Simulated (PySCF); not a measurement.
Gas-phase reaction: 6 HF + O3 → 3 F2 + 3 H2O

Energies from PySCF, thermal terms from the rigid-rotor harmonic-oscillator model, ideal gas at 1 bar. The comparison is the NASA 1993 polynomial table, which mixes measured and estimated data. After a fit of one offset per element over all species, the range-separated, M06-2X, PBE0/def2-QZVP and CCSD(T)/def2-TZVPP enthalpies, where run, lie to one side of the table for O3 (+19 kJ/mol): a fault of the table's entry, another state or a shared error of the levels is possible; this was not checked at source. † marks an energy on the PBE0/def2-TZVP geometry and frequencies; other levels use their own. 6-31G* has spherical d functions here. All species are closed-shell singlets. B3LYP is the form with VWN-RPA correlation. Strong static correlation: O3.

Levels: a) B3LYP/def2-TZVP†; b) HF/6-31G*; c) LDA/def2-TZVP†; d) PBE0/def2-SVP†; e) B3LYP/6-31G*.

Q: Order the levels by the distance of their ΔH°(298 K) from the table for this reaction, closest first.

A: c (-14 kJ), a (-52 kJ), d (-91 kJ), b (-188 kJ), e (-218 kJ)

The table gives 768 kJ. The order holds for this reaction alone, and for the 1993 entries, some of which have been revised since.
